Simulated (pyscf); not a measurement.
Structures and frequencies: ωB97X-D3(BJ)/def2-SVP in PySCF.

Problem. For H₃C–B(F)–F + H₃C–Zn–F -> F–B(F)–F + H₃C–Zn–CH₃, a four-centre exchange (singlet surface; B–C, F–Zn broken, B–F, C–Zn formed), PBE/def2-TZVP gives ΔE‡ = 17.4 kcal/mol and ΔE = -3.9 kcal/mol (zero: the separated reactants). In which direction and how far do r²SCAN/def2-TZVP, M06-2X/def2-TZVP, ωB97M-D3(BJ)/def2-TZVP move these?

Solution. r²SCAN: ΔE‡ = 15.2 kcal/mol, ΔE = -4.5 kcal/mol; M06-2X: ΔE‡ = 12.6 kcal/mol, ΔE = -5.8 kcal/mol; ωB97M-D3(BJ): ΔE‡ = 17.1 kcal/mol, ΔE = -4.8 kcal/mol. PBE's barrier lies over all of them, by 0.3 to 4.8 kcal/mol. Its reaction energy lies over all of them, by 0.5 to 1.8 kcal/mol. On the reactant side the descent ends in an adduct with a B–F contact, 6.5 kcal/mol under the separated species and 23.7 kcal/mol under the saddle at ωB97X-D3(BJ)/def2-TZVP. What is counted as formed (B–F) is already present as a longer contact in the reactant adduct; forming that adduct is a step of its own. One saddle was located; it need not be the lowest between these sides. Elements up to Kr have no core potential and no relativistic terms here.
